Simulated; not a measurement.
# 2H-ScBr2 monolayer in a perpendicular field

What dipole does a perpendicular field induce in the 2H-ScBr2 monolayer, and does the gap follow? A positive field points along +c.

Main program and level: unnamed code; plane-wave DFT, PBE-D3(BJ), built-in PAW (set soft_1); PAW set soft_1.

### 1. Set-up

The cell holds 3 atoms: 2 Br and 1 Sc. Its edges and angles: a = 3.737 Å, b = 3.737 Å, c = 38.378 Å, α = 90.0°, β = 90.0°, γ = 120.0°. Vacuum lies along c.

### 2. Relaxation

The starting cell is a guess, so the in-plane lattice and the atoms are relaxed first, with the slab cut off from its images along the normal.

File input.yaml:

```yaml
crystal:
  lattice:
    - [3.73692, 0.0, 0.0]
    - [-1.86846, 3.2362676519, 0.0]
    - [0.0, 0.0, 38.3782430418]
  atoms:
    - { symbol: Br, position: [0.3333333333, 0.6666666667, 0.452079059] }
    - { symbol: Sc, position: [0.0, 0.0, 0.5], spin: 1.0 }
    - { symbol: Br, position: [0.3333333333, 0.6666666667, 0.547920941] }
  periodic: [true, true, false]
magnetization:
  spin_polarized: true
kpoints:
  mp_grid: { grid: [12, 12, 1] }
hamiltonian:
  xc: pbe
  dispersion: d3bj
  pseudopotentials: { kind: paw, paw: { folder: soft_1 } }
scf:
  occupations: { method: fermi_dirac, width: 0.05 }
  convergence: { dr2_threshold: 1.0e-09 }
relax:
  f_tol: 0.004
  max_steps: 90
  cell: {}
output:
  write_potential: true
  write_density: true
  volumetric_format: npy
```

Started as:

```
> dft run input.yaml --threads 2 --pin off --max-ram 3072MiB --backend cpu --events-out ev --progress --plain --runs-dir out
```

Numbers of over 12 decimals in the logs are rounded to 6 here.

Log:

```text
Warning: relax.cell: scf.convergence.dr2_threshold = 1e-9 eV is looser than the 1.60346920021e-10 eV advised for a relaxation that steers and ends on the stress (1e-10 eV for each atom of the cell: 3, times the square of relax.cell.stress_2d_tol = 0.05 N/m over 13.7 Å (the atoms' height at the walk's start and 5 Å past either face), 3.655e-2 GPa, over a crystal's default 0.05). What an SCF threshold leaves in a stress goes as its square root, and in the free energy as the threshold itself, and one threshold admits the most on a small cell: [figures from the program's tests cut] Set scf.convergence.dr2_threshold to 1.60346920021e-10 eV or tighter. [rest of the remark cut]
Engine: dft, aarch64-unknown-linux-gnu
Pseudopotentials: kind: paw
Pseudopotential: Br, paw, valence charge 7, recommended cutoff 420 eV (normal), soft_1/Br.paw
Pseudopotential: Sc, paw, valence charge 11, recommended cutoff 420 eV (normal), soft_1/Sc.paw
Functional definition: PBE
  parameter kappa = 0.804
  parameter beta = 0.066725
  exchange = pbe_x(kappa = kappa, mu = beta*pi^2/3)
  correlation = pbe_c(beta = beta)
Crystal: 3 atoms, lattice volume = 464.134 Å³
Basis set: ecut = 420 eV, 9117 PW (Γ), exchange–correlation on 50×50×540 points (8 copies of the dense FFT grid, shifted against one another)
Bands: 17, of which v1, the nominal top of the filled ones, is band 13 counted from 1 (12 counted from 0)
Symmetry: 12 space group operations
Space group: P-6m2 (ITA 187), of the structure as read, at distance tolerance 7.7e-5 Å
Magnetic group: BNS 187.209 (UNI 1439), of the structure as read, at distance tolerance 7.7e-5 Å
k-points: 19 of 144 (time reversal used)
Non-local potential: Br, projectors of the file, l = 0: 2, l = 1: 2, l = 2: 2
Non-local potential: Sc, projectors of the file, l = 0: 3, l = 1: 2, l = 2: 3, l = 3: 1
PAW form: soft (Blöchl's): semilocal exchange-correlation on the pseudo side does not see the compensation charge
PAW one-centre angular grid: Br, 110 points (default); XC on 64 Gauss nodes
PAW one-centre angular grid: Sc, 590 points (default); XC on 64 Gauss nodes
Initial density: superposition of atomic densities (neutral atoms: chi_scale 0, normalization atom)
Starting moments: Σ|m| = 1 μB on 1 of 3 sites
Initial wavefunctions: pseudopotential atomic-orbital guess
Functional: x = pbe(κ = 0.804, μ = 0.219515), c = pbe(β = 0.066725)
iter 1 solved again at ethr=1.84e-3 eV; its pass at ethr=3.10e-3 eV (dr2=4.59e-1 eV) is discarded
SCF iter   1: F=—  HF=-7707.411402 eV  |F-HF|=—  |Δ(HF+E_count)|=         —  Δρ=6.14e-3 (↑6.14e-3 ↓4.48e-3)  dr2=4.63e-1  dr2_m=5.76e-2  M=0.909 μB ∫|m|=0.945 μB  β_m=0.30  ethr=1.84e-3  ⟨swp⟩=1.0  Hψ=6007  notcnv=0
Mixer restart at iter 1: flushing history
preconditioner: auto → LDOS  [metal: Δε(μ)=0.031 eV  Ē_g=6.236 eV  σ=0.050 eV  W_gap=0.15  n_scr=20 (ndim 8)  ℏωp=6.2 eV  f_vac=0.793  D(μ)=1.21/eV (n_scr^D=8)]
spin=Collinear: LDOS preconditioning applied to the charge; magnetization (m = ρ↑ − ρ↓) channel mixes plain (no charge-response kernel on spin).
SCF iter   2: F=—  HF=-7707.396335 eV  |F-HF|=—  |Δ(HF+E_count)|=   1.51e-2  Δρ=4.28e-3 (↑4.28e-3 ↓2.90e-3)  dr2=1.47e-1  dr2_m=2.92e-2  M=0.946 μB ∫|m|=0.979 μB  β_m=0.47  ethr=1.84e-3  ⟨swp⟩=2.1  Hψ=961  notcnv=0
SCF iter   3: F=—  HF=-7707.450913 eV  |F-HF|=—  |Δ(HF+E_count)|=         —  Δρ=1.48e-3 (↑1.48e-3 ↓1.14e-3)  dr2=1.37e-2  dr2_m=4.05e-3  M=0.979 μB ∫|m|=1.010 μB  β_m=0.47  ethr=5.89e-4  ⟨swp⟩=3.0  Hψ=1378  notcnv=0
SCF iter   4: F=—  HF=-7707.458000 eV  |F-HF|=—  |Δ(HF+E_count)|=   7.09e-3  Δρ=6.92e-4 (↑6.92e-4 ↓6.73e-4)  dr2=3.02e-3  dr2_m=1.13e-3  M=0.991 μB ∫|m|=1.026 μB  β_m=0.64  ethr=5.49e-5  ⟨swp⟩=2.8  Hψ=1517  notcnv=0
SCF iter   5: F=—  HF=-7707.462716 eV  |F-HF|=—  |Δ(HF+E_count)|=   4.72e-3  Δρ=1.74e-4 (↑1.74e-4 ↓1.47e-4)  dr2=7.02e-4  dr2_m=4.65e-5  M=0.996 μB ∫|m|=1.034 μB  β_m=0.62  ethr=1.21e-5  ⟨swp⟩=3.1  Hψ=1382  notcnv=0
SCF iter   6: F=—  HF=-7707.462935 eV  |F-HF|=—  |Δ(HF+E_count)|=   2.19e-4  Δρ=5.49e-5 (↑5.49e-5 ↓4.25e-5)  dr2=3.33e-5  dr2_m=3.80e-6  M=0.997 μB ∫|m|=1.036 μB  β_m=0.70  ethr=2.81e-6  ⟨swp⟩=2.7  Hψ=1120  notcnv=0
SCF iter   7: F=—  HF=-7707.462963 eV  |F-HF|=—  |Δ(HF+E_count)|=   2.81e-5  Δρ=1.37e-5 (↑1.37e-5 ↓1.05e-5)  dr2=1.83e-6  dr2_m=1.92e-7  M=0.997 μB ∫|m|=1.036 μB  β_m=0.70  ethr=1.33e-7  ⟨swp⟩=2.9  Hψ=1317  notcnv=0
SCF iter   8: F=—  HF=-7707.462963 eV  |F-HF|=—  |Δ(HF+E_count)|=   7.02e-7  Δρ=3.47e-6 (↑3.47e-6 ↓2.87e-6)  dr2=1.09e-7  dr2_m=1.36e-8  M=0.997 μB ∫|m|=1.036 μB  β_m=0.83  ethr=7.33e-9  ⟨swp⟩=2.8  Hψ=1355  notcnv=0
SCF iter   9: F=—  HF=-7707.462964 eV  |F-HF|=—  |Δ(HF+E_count)|=   3.68e-7  Δρ=7.64e-7 (↑7.64e-7 ↓5.79e-7)  dr2=5.49e-9  dr2_m=1.17e-9  M=0.997 μB ∫|m|=1.036 μB  β_m=0.82  ethr=4.36e-10  ⟨swp⟩=3.1  Hψ=1266  notcnv=0
SCF iter  10: F=—  HF=-7707.462964 eV  |F-HF|=—  |Δ(HF+E_count)|=   1.48e-8  Δρ=1.81e-7 (↑1.81e-7 ↓1.29e-7)  dr2=4.98e-11  dr2_m=8.78e-11  M=0.997 μB ∫|m|=1.036 μB  β_m=0.91  ethr=2.20e-11  ⟨swp⟩=2.8  Hψ=1293  notcnv=0
SCF iter  11: F=-7707.462964 eV  HF=-7707.462964 eV  |F-HF|=6.82e-11  |Δ(HF+E_count)|=   2.12e-9  Δρ=5.12e-8 (↑5.12e-8 ↓3.03e-8)  dr2=2.01e-11  dr2_m=3.76e-12  M=0.997 μB ∫|m|=1.036 μB  ethr=1.00e-12  ⟨swp⟩=6.8  Hψ=4248  notcnv=0
SCF 1 converged in 11 iterations: F = -7707.462964 eV  dr2 = 2.01e-11
  greatest PAW one-centre occupation: 0.998 electrons in one spin orbital (limit 2), on the Sc atom at site 1 (counted from 0), in its partial waves of l = 0
relax step   1: F+E_penalty+E_count = -7707.46296386 eV  Δ(F+E_penalty+E_count) = +0.000e0 eV  max|allowed force component| = 7.032e-1 eV/Å  Δτ_max = 0.0000 Å  P = -2.375 N/m  Ω = 464.134 Å³  fix = [c, alpha, beta]  reactions: c -0.000 N/m  (11 SCF iters, accepted)
Crystal: 3 atoms, lattice volume = 458.265 Å³
Basis set: ecut = 420 eV, 9009 PW (Γ), exchange–correlation on 50×50×540 points (8 copies of the dense FFT grid, shifted against one another)
Initial density: handed on by an earlier stage of this run
Starting moments: Σ|m| = 1 μB on 1 of 3 sites; this step starts from the density that it was given
Initial wavefunctions: those handed on with the density
iter 1 solved again at ethr=6.54e-4 eV; its pass at ethr=3.10e-3 eV (dr2=1.64e-1 eV) is discarded
SCF iter   1: F=—  HF=-7707.516710 eV  |F-HF|=—  |Δ(HF+E_count)|=         —  Δρ=2.00e-3 (↑1.69e-3 ↓2.00e-3)  dr2=1.70e-1  dr2_m=1.22e-3  M=0.921 μB ∫|m|=0.967 μB  β_m=0.30  ethr=6.54e-4  ⟨swp⟩=2.0  Hψ=5354  notcnv=0
[...]
SCF iter   8: F=—  HF=-7707.567480 eV  |F-HF|=—  |Δ(HF+E_count)|=   4.94e-8  Δρ=4.52e-7 (↑3.00e-7 ↓4.52e-7)  dr2=1.47e-9  dr2_m=2.48e-10  M=0.985 μB ∫|m|=1.025 μB  β_m=0.90  ethr=1.04e-9  ⟨swp⟩=2.2  Hψ=926  notcnv=0
SCF iter   9: F=—  HF=-7707.567480 eV  |F-HF|=—  |Δ(HF+E_count)|=   1.50e-9  Δρ=1.73e-7 (↑1.68e-7 ↓1.73e-7)  dr2=2.36e-9  dr2_m=9.36e-12  M=0.985 μB ∫|m|=1.025 μB  β_m=0.90  ethr=5.87e-12  ⟨swp⟩=3.5  Hψ=1510  notcnv=0
SCF iter  10: F=-7707.567480 eV  HF=-7707.567480 eV  |F-HF|=3.82e-11  |Δ(HF+E_count)|=  2.08e-10  Δρ=2.74e-8 (↑2.41e-8 ↓2.74e-8)  dr2=5.19e-11  dr2_m=4.52e-13  M=0.985 μB ∫|m|=1.025 μB  ethr=4.00e-12  ⟨swp⟩=8.4  Hψ=4484  notcnv=0
SCF 3 converged in 10 iterations: F = -7707.567480 eV  dr2 = 5.19e-11
relax step   3: F+E_penalty+E_count = -7707.56748007 eV  Δ(F+E_penalty+E_count) = -6.100e-2 eV  max|allowed force component| = 5.108e-2 eV/Å  Δτ_max = 0.0961 Å  P = -0.715 N/m  Ω = 450.338 Å³  energy of the carried Pulay correction = +8.569e-5 eV  fix = [c, alpha, beta]  reactions: c -0.000 N/m  (10 SCF iters, accepted)
[...]
relax step   4: F+E_penalty+E_count = -7707.57198928 eV  Δ(F+E_penalty+E_count) = -4.509e-3 eV  max|allowed force component| = 1.995e-2 eV/Å  Δτ_max = 0.0023 Å  P = -0.255 N/m  Ω = 444.492 Å³  energy of the carried Pulay correction = +1.228e-4 eV  fix = [c, alpha, beta]  reactions: c -0.000 N/m  (8 SCF iters, accepted)
[...]
relax step   5: F+E_penalty+E_count = -7707.57262102 eV  Δ(F+E_penalty+E_count) = -6.317e-4 eV  max|allowed force component| = 5.761e-4 eV/Å  Δτ_max = 0.0008 Å  P = +0.010 N/m  Ω = 441.356 Å³  energy of the carried Pulay correction = +1.429e-4 eV  fix = [c, alpha, beta]  reactions: c +0.000 N/m  (8 SCF iters, accepted)
Initial wavefunctions: pseudopotential atomic-orbital guess (no wavefunctions were taken with the density)
iter 1 solved again at ethr=3.49e-7 eV; its pass at ethr=3.10e-3 eV (dr2=8.73e-5 eV) is discarded
SCF iter   1: F=—  HF=-7707.572438 eV  |F-HF|=—  |Δ(HF+E_count)|=         —  Δρ=5.96e-6 (↑5.72e-6 ↓5.96e-6)  dr2=1.01e-7  dr2_m=1.33e-8  M=0.986 μB ∫|m|=1.024 μB  β_m=0.65  ethr=3.49e-7  ⟨swp⟩=5.8  Hψ=7962  notcnv=0
eigensolver tolerance schedule: the retry pair's looser diagonalisation over-reported the residual by 860.06 of it (diagonalisation noise at 0.11 of the residual, at the tolerance the schedule requests for it); recorded, not acted on — ethr = c·dr2/N_el stays at c = 1.0e-1
preconditioner: auto → Resta (q_TF=auto, 1.691 Å⁻¹)  ε∞=2.0  [insulator: Δε(μ)=0.176 eV  Ē_g=6.261 eV  σ=0.050 eV  W_gap=0.70  n_scr=20 (ndim 8)  ℏωp=6.4 eV  f_vac=0.801  D(μ)=0.26/eV (n_scr^D=4)  ε∞_Penn≈2.0  vacuum switching on, ρ_ref=2.8e-3 e/Å³]
spin=Collinear: Resta preconditioning applied to the charge; magnetization (m = ρ↑ − ρ↓) channel mixes plain (no charge-response kernel on spin).
SCF iter   2: F=—  HF=-7707.572456 eV  |F-HF|=—  |Δ(HF+E_count)|=   1.78e-5  Δρ=2.33e-6 (↑2.24e-6 ↓2.33e-6)  dr2=3.05e-8  dr2_m=2.13e-9  M=0.986 μB ∫|m|=1.024 μB  β_m=0.53  ethr=4.05e-10  ⟨swp⟩=4.6  Hψ=1945  notcnv=0
SCF iter   3: F=—  HF=-7707.572456 eV  |F-HF|=—  |Δ(HF+E_count)|=   7.11e-8  Δρ=1.10e-6 (↑1.06e-6 ↓1.10e-6)  dr2=2.35e-9  dr2_m=5.62e-10  M=0.986 μB ∫|m|=1.024 μB  β_m=0.61  ethr=1.22e-10  ⟨swp⟩=2.8  Hψ=1248  notcnv=0
SCF iter   4: F=—  HF=-7707.572456 eV  |F-HF|=—  |Δ(HF+E_count)|=   2.21e-8  Δρ=1.50e-7 (↑1.49e-7 ↓1.50e-7)  dr2=3.38e-10  dr2_m=1.67e-11  M=0.986 μB ∫|m|=1.024 μB  β_m=0.79  ethr=9.40e-12  ⟨swp⟩=2.8  Hψ=1245  notcnv=0
SCF iter   5: F=-7707.572456 eV  HF=-7707.572456 eV  |F-HF|=1.31e-10  |Δ(HF+E_count)|=   1.43e-9  Δρ=4.33e-8 (↑3.84e-8 ↓4.33e-8)  dr2=8.48e-11  dr2_m=5.59e-13  M=0.986 μB ∫|m|=1.024 μB  ethr=1.35e-12  ⟨swp⟩=8.4  Hψ=4866  notcnv=0
SCF 6 converged in 5 iterations: F = -7707.572456 eV  dr2 = 8.48e-11
relax step   6: F+E_penalty+E_count = -7707.57245626 eV  Δ(F+E_penalty+E_count) = +1.648e-4 eV  max|allowed force component| = 5.924e-4 eV/Å  Δτ_max = 0.0000 Å  P = +0.012 N/m  Ω = 441.356 Å³  fix = [c, alpha, beta]  reactions: c +0.000 N/m  stress off target by 1.15e-2 N/m on what of the cell is left free  SCF on the basis re-selected at this cell (its energy is not comparable with the rows above)  (5 SCF iters)
basis re-selected at this cell: Δ(F+E_penalty+E_count) = +1.648e-4 eV, ΔP = +0.001 N/m vs the last step (what re-selecting the basis moved, of the pressure what is left beyond the Pulay correction that the steps carried, after the strain that the cell walked since its last selection, with what the two solves' SCF thresholds leave and, on support functions, any second-order correction that the steps lacked; it is no m [...]
WARN: The output density's exchange-correlation potential varies sharply where the density is thin. Do not read a vacuum level from v_tot or v_xc, or from such a field of the output density. On a cell that repeats whose density bears no net charge and no dipole along the vacuum's axis use v_es (v_loc + v_h of the components); under efield.dipole_correction with no amplitude use v_es + v_field, which holds any externa [...]
SCF converged after 5 iterations
Magnetization: 0.9856 μB (12.9928 up, 12.0072 down)
Absolute magnetization: 1.0252 μB (∫|ρ↑−ρ↓|, with the PAW one-centre terms)
Spin contamination: 0.0035 ħ² per cell (⟨S²⟩ above its minimum at these occupations)
Per-site moments (μB) at R_I (Å): [(0.00630769, 1.130093), (0.540675, 1.130093), (0.00630769, 1.130093)]
Free energy (F): -7707.572456 eV
Harris-Foulkes:  -7707.572456 eV  (|F-HF|=1.31e-10)
Internal energy: -7707.569687 eV  (E = F + TS)
E sigma→0 (E₀):  -7707.571072 eV
Entropy (-TS):   -0.002769 eV (-0.923 meV/atom)
Fermi energy:    -3.872720 eV
--- Per-component energies (eV) ---
  E_band       = -496.817099
  E_kinetic    = 473.176918
  E_local      = -40418.897391  (includes V_loc(G=0)·N_el)
  E_nonlocal   = 246.160298
  E_hartree    = 19855.742180
  E_xc         = -480.857742
  E_vxc        = -324.884896  (∫ρ·V_xc dr)
  E_paw        = -5618.442780  (= ΣΔE_a)
  E_vpaw       = -183.855547  (= ΣTr[D̂ρ^β])
  E_aug_tail   = 0.000043  (compensation charges beyond the density's cutoff)
  E_ewald      = 18236.244185
  E_disp       = -0.695397  (pairwise vdW)
  E_smearing   = -0.002769  (= −TS)
  E_closure    = 0.000000  (closes the sum)
  Σ components = -7707.572456   (vs F -7707.572456, Δ=0.00e0)
--- Forces (eV/Å), atoms counted from 1 ---
  atom   1  Br     0.00000000    -0.00000000    -0.00059242
  atom   2  Sc    -0.00000000    -0.00000000     0.00000000
  atom   3  Br     0.00000000    -0.00000000     0.00059242
  max |Σ_I F_I| component: 2.78e-17 eV/Å
--- 2D stress c σ (N/m, compression-positive) ---
        0.011526       0.000000       0.000000
        0.000000       0.011526       0.000000
        0.000000       0.000000       0.000000
  P = ½ c Tr σ = 0.0115 N/m
--- Band table (eV; the first three rows and the last of 38) ---
  k-point 0 ↑: bands = [... 9 lower, -7.5531, -7.1920, -7.1920, -3.9453, -2.8656, -2.8656, -2.3924, -2.3924]
  k-point 1 ↑: bands = [... 9 lower, -7.5668, -7.4028, -7.2685, -3.9900, -2.8988, -2.8427, -2.4364, -2.3175]
  k-point 2 ↑: bands = [... 9 lower, -7.8510, -7.6068, -7.4631, -4.1545, -2.8893, -2.7610, -2.4385, -2.1340]
  k-point 18 ↓: bands = [... 9 lower, -9.1636, -8.9206, -7.8988, -2.9587, -1.8468, -1.6888, -1.2987, -1.1994]
  the weakly bound empty levels are not read free of the cell's end (no_gap_told)
--- Relaxed structure (5 steps of the walk, 5 accepted, 1 SCFs on fresh bases) ---
  F+E_penalty+E_count = -7707.57245626 eV   max|allowed force component| = 5.924e-4 eV/Å   (the final SCF, on the basis selected at the relaxed cell)
  cell:  # Å, volume = 441.3562 Å³
    - [3.644070, 0, 0.0]
    - [-1.822035, 3.155858, 0.0]
    - [0.0, 0.0, 38.3782430418]
  atoms:
    - { symbol: Br, position: [0.333333, 0.666667, 0.454278] }
    - { symbol: Sc, position: [0, -2.878355989888597e-17, 0.500000] }
    - { symbol: Br, position: [0.333333, 0.666667, 0.545722] }
```

Elapsed: 1.8 min, on 2 threads of Arm Neoverse V1, shared host; peak memory 0.75 GiB; 3.5 min of CPU time.

The steps of the relaxation:

| step | energy less that of the first step (eV) | largest force component (eV/Å) | volume (Å³) |
| --- | --- | --- | --- |
| 1 | 0.0000 | 0.7032 | 464.13 |
| 2 | -0.0435 | 0.6351 | 458.27 |
| 3 | -0.1045 | 0.0511 | 450.34 |
| 4 | -0.1090 | 0.0200 | 444.49 |
| 5 | -0.1097 | 0.0006 | 441.36 |
| 6* | -0.1095 | 0.0006 | 441.36 |

Relaxation steps marked * repeat the geometry before them on a plane-wave basis chosen anew for their cell, so energy and pressure can jump there.

Forces are held to the 12 operations that the run works with; a distortion that breaks them can't arise in this run.

```csv
cell as run,before,after,change
a (Å),3.737,3.644,-2.5 %
b (Å),3.737,3.644,-2.5 %
```

The atoms that moved most (Å, along periodic axes as changes of fractional coordinates times the final cell, across vacuum about the mean position):

```
atom     dx     dy      dz  length
 Br3  0.000  0.000  -0.084   0.084
 Br1  0.000  0.000   0.084   0.084
```

The relaxed structure:

```xyz
3
Lattice="3.6441 0.0000 0.0000 -1.8220 3.1559 0.0000 0.0000 0.0000 38.3782" Properties=species:S:1:pos:R:3
Br    0.0000    2.1039   17.4344
Sc    0.0000    0.0000   19.1891
Br    0.0000    2.1039   20.9439
```

This step gave:

| Quantity | Value |
| --- | --- |
| energy at zero smearing | -7707.5711 eV |
| total moment | 0.9856 μB |
| site moments | 0.006308, 0.5407, 0.006308 μB |

Site moment by atom:

| atom | site moment (μB) |
| --- | --- |
| Br1 | 0.006 |
| Sc2 | 0.541 |
| Br3 | 0.006 |

The lattice constant a goes from 3.737 to 3.644 Å.

(Continued in part 2 of 2.)

[Logs are printed without paths, hosts, clocks, repeated set-up lines and the standing remarks that a program may print on its own settings, such as how far it seeks lower states.]

[Hosts, paths, dates, database ids (printed as entryN), source tags and the programs' standing remarks are cut or masked in the printed files.]

[Maps of the electrostatic potential energy from the program leave out the sawtooth potential of an applied field or a dipole correction, so their vacuum need not be flat; planar profiles and work functions include it.]
